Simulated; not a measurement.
Dissociation curve of GaC (cation, charge +1), lowest triplet found (which spin is the ground state isn't settled by this scan).

- CASSCF(6,8)/aug-cc-pVDZ

The active space was taken from AVAS on the full valence shells. The lowest solution found at each distance is kept, so the active orbitals can change their character along the curve. Natural occupation numbers of the active orbitals:

```csv
R / Å,occupations
2.37,1.95 1.90 1.00 1.00 0.05 0.04 0.04 0.03
2.51,1.95 1.90 1.00 1.00 0.05 0.04 0.04 0.03
2.68,1.95 1.90 1.00 1.00 0.04 0.04 0.04 0.03
2.91,1.95 1.90 1.00 1.00 0.04 0.04 0.04 0.03
3.19,1.95 1.90 1.00 1.00 0.04 0.03 0.03 0.03
3.49,1.95 1.90 1.00 1.00 0.04 0.03 0.03 0.03
3.93,1.95 1.90 1.00 1.00 0.04 0.03 0.03 0.03
4.34,1.95 1.90 1.00 1.00 0.05 0.03 0.03 0.03
5.00,1.95 1.90 1.00 1.00 0.05 0.03 0.03 0.03
5.75,1.95 1.90 1.00 1.00 0.05 0.03 0.03 0.03
6.77,1.95 1.90 1.00 1.00 0.05 0.03 0.03 0.03
```

The scan ran from 1.43 to 6.77 Å; beyond the distances shown full CI changes its symmetry label.
